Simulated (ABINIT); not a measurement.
# Input and output of a self-consistent single point for Sr3Mg (P1, 4 atoms in the cell) (ABINIT)

Method: LDA (PW92), norm-conserving pseudopotentials (PseudoDojo nc-sr-04 LDA standard) (plane waves; ABINIT).

Input:

```
# Sr3Mg, PseudoDojo nc-sr-04 LDA standard
pp_dirpath "./"
pseudos "Sr.upf, Mg.upf"
acell 7.9516651762 7.9516646279 23.3822427441
rprim
         1.0000000000    0.0000000000    0.0000000000
        -0.5000000345    0.8660253839    0.0000000000
         0.0000000000    0.0000000000    1.0000000000
natom 4
ntypat 2
znucl 38 12
typat 1 1 1 2
xcart
         3.9839870208    2.3385540183   23.3585097678
         0.0001669850    0.0528871174    6.5924129015
         3.8597899624    6.8405285691   16.6878364998
         4.0835657238    2.2452716104   11.8168476913
ecut 1143 eV
occopt 3
tsmear 0.136 eV
nband 27
kptopt 1
ngkpt 5 5 2
nshiftk 1
shiftk 0 0 0
nstep 80
tolvrs 1.0e-10
prtwf 0
prtden 0
enunit 1
```

Output, abridged:

```
 Symmetries : space group P1 (#  1); Bravais aP (primitive triclinic)

 -outvars: echo values of preprocessed input variables --------
            acell      7.9516651762E+00  7.9516646279E+00  2.3382242744E+01 Bohr
             ecut      4.20044789E+01 Hartree
           enunit           1
              ixc       -1012
         kptrlatt        5    0    0      0    5    0      0    0    2
          kptrlen      3.97583231E+01
            natom           4
            nband          27
            ngfft          48      48     144
             nkpt          26
            nstep          80
             nsym           1
           ntypat           2
           occopt           3
            rprim      1.0000000000E+00  0.0000000000E+00  0.0000000000E+00
                      -5.0000003450E-01  8.6602538390E-01  0.0000000000E+00
                       0.0000000000E+00  0.0000000000E+00  1.0000000000E+00
          spgroup           1
           tolvrs      1.00000000E-10
           tsmear      4.99790825E-03 Hartree
            typat      1  1  1  2
             xred      6.7082200001E-01  3.3959300000E-01  9.9898500000E-01
                       3.8610000038E-03  7.6799999994E-03  2.8194100000E-01
                       9.8208000001E-01  9.9334699997E-01  7.1369700000E-01
                       6.7657200001E-01  3.2604699999E-01  5.0537700000E-01
            znucl       38.00000   12.00000

== DATASET  1 ==================================================================

 Real(R)+Recip(G) space primitive vectors, cartesian coordinates (Bohr,Bohr^-1):
 R(1)=  7.9516652  0.0000000  0.0000000  G(1)=  0.1257598  0.0726075  0.0000000
 R(2)= -3.9758326  6.8863434  0.0000000  G(2)=  0.0000000  0.1452149  0.0000000
 R(3)=  0.0000000  0.0000000 23.3822427  G(3)=  0.0000000  0.0000000  0.0427675
 Unit cell volume ucvol=  1.2803624E+03 bohr^3
 Angles (23,13,12)=  9.00000000E+01  9.00000000E+01  1.20000002E+02 degrees

 getcut: wavevector=  0.0000  0.0000  0.0000  ngfft=  48  48 144
         ecut(hartree)=     42.004   => boxcut(ratio)=   2.06905

12 -1012 2 -1 1812                            pspcod,pspxc,lmax,lloc,mmax
     nproj     2     2     2

12 -1012 1 -1 1510                            pspcod,pspxc,lmax,lloc,mmax
     nproj     2     2     0

   1.83587545E+03                                ecore*ucvol(ha*bohr**3)

_setup2: Arith. and geom. avg. npw (full set) are   16643.380   16643.351

--- !BeginCycle
solver: {iscf: 7, nstep: 80, nline: 4, wfoptalg: 0, }
tolerances: {tolvrs: 1.00E-10, }
...

     iter   Etot(hartree)      deltaE(h)  residm     vres2
 ETOT  1  -161.97611213342    -1.620E+02 4.478E-01 1.358E+02
 ETOT  2  -162.08226223356    -1.062E-01 1.853E-03 9.789E+00
 ETOT  3  -162.08307435053    -8.121E-04 1.023E-03 2.010E-01
 ETOT  4  -162.08308702248    -1.267E-05 3.041E-04 8.466E-02
 ETOT  5  -162.08308856187    -1.539E-06 5.203E-04 2.124E-03
 ETOT  6  -162.08308866806    -1.062E-07 8.749E-05 1.040E-04
 ETOT  7  -162.08308866990    -1.834E-09 1.079E-04 1.043E-05
 ETOT  8  -162.08308867012    -2.266E-10 5.623E-05 1.090E-06
 ETOT  9  -162.08308867015    -3.010E-11 9.384E-05 3.526E-08
 ETOT 10  -162.08308867016    -2.331E-12 7.091E-05 1.132E-09
 ETOT 11  -162.08308867016    -3.126E-12 9.053E-05 7.285E-11

 At SCF step   11       vres2   =  7.28E-11 < tolvrs=  1.00E-10 =>converged.

 Cartesian components of stress tensor (hartree/bohr^3)
  sigma(1 1)=  4.53923049E-05  sigma(3 2)= -2.13695986E-07
  sigma(2 2)=  4.64042137E-05  sigma(3 1)= -1.99367649E-06
  sigma(3 3)=  3.83719581E-05  sigma(2 1)=  4.69334491E-06

 ----iterations are completed or convergence reached----

 reduced coordinates (array xred) for    4 atoms
       0.670822000014      0.339592999997      0.998985000004
       0.003861000004      0.007679999999      0.281940999999
       0.982080000014      0.993346999971      0.713697000003
       0.676572000011      0.326046999991      0.505377000001
 cartesian forces (eV/Angstrom) at end:
    1     -0.00917261182905    -0.00612512287922    -0.00615797146825
    2      0.02454761338499    -0.02178482790557     0.03032744649076
    3      0.07426743853692    -0.00097475435116     0.16199797752639
    4     -0.08964244009286     0.02888470513595    -0.18616745254890
 frms,max,avg= 8.0335159E-02 1.8616745E-01   1.054E-05  4.762E-06  8.716E-05 e/A
 length scales=  7.951665176200  7.951664627900 23.382242744100 bohr
              =  4.207839981584  4.207839691436 12.373349945897 angstroms
 Fermi (or HOMO) energy (eV) =   3.82316   Average Vxc (eV)=  -7.83668
 Eigenvalues (   eV  ) for nkpt=  26  k points:
 kpt#   1, nband= 27, wtk=  0.02000, kpt=  0.0000  0.0000  0.0000 (reduced coord)
 -71.83138  -39.26707  -39.26392  -39.24608  -32.58135  -32.50496  -32.44192  -14.64026
 -14.52066  -14.50204  -14.50092  -14.46014  -14.42740  -14.42576  -14.36804  -14.36632
  -0.49443    0.94991    1.10983    3.09195    4.16235    5.60001    5.86239    6.11935
   6.12674    6.28716    6.38751
 prteigrs : prtvol=0 or 1, do not print more k-points.

--- !EnergyTerms
comment             : Components of total free energy in Hartree
kinetic             :  6.09273717497134E+01
hartree             :  4.74017953870883E+01
xc                  : -3.24482507340882E+01
Ewald energy        : -8.19697942205730E+01
psp_core            :  1.43387168272407E+00
local_psp           : -1.54907230746626E+02
non_local_psp       : -2.51134023157898E+00
internal            : -1.62073577113340E+02
'-kT*entropy'       : -9.51155681872663E-03
total_energy        : -1.62083088670159E+02
total_energy_eV     : -4.41050514301810E+03
band_energy         : -3.00108143815931E+01
...

-Cartesian components of stress tensor (GPa)         [Pressure= -1.2766E+00 GPa]
- sigma(1 1)=  1.33548749E+00  sigma(3 2)= -6.28715192E-03
- sigma(2 2)=  1.36525887E+00  sigma(3 1)= -5.86559777E-02
- sigma(3 3)=  1.12894179E+00  sigma(2 1)=  1.38082951E-01

 Calculation completed.
```

The run converged in 11 iterations.

The starting cell comes from a database of computed structures (which also holds hypothetical and non-ambient phases and stackings), without a prior relaxation at this level. Its atoms were displaced at random from the sites of space group no. 187.

Cost on one core of a shared machine: roughly 10 min.
